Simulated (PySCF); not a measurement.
Gas-phase reaction: SnI4 + SnF4 ⇌ 2 SnI2 + 4 F

Method: PySCF energies plus ideal-gas RRHO corrections (1 bar). † marks an energy on the PBE0/def2-TZVP geometry and frequencies. Open shells (unrestricted): F (multiplicity 2); the rest are closed-shell singlets. Spin-orbit splitting is ignored; it lowers the true energy and changes the entropy of F. B3LYP is the form with VWN-RPA correlation. I, Sn: scalar-relativistic def2 core potential, no spin-orbit coupling.

PBE0/def2-SVP† gives ΔH°(298 K) = 1346 kJ.

Problem. What do r2SCAN/def2-TZVP†, ωB97M-V/def2-TZVP†, B3LYP/def2-TZVP† give?

Solution. r2SCAN/def2-TZVP†: 1472 kJ; ωB97M-V/def2-TZVP†: 1480 kJ; B3LYP/def2-TZVP†: 1386 kJ. For scale, ΔH°(298 K) is 1346 kJ at this level, 1480 kJ at ωB97M-V/def2-TZVP†, and runs from 941 to 1782 kJ over the 17 levels computed.
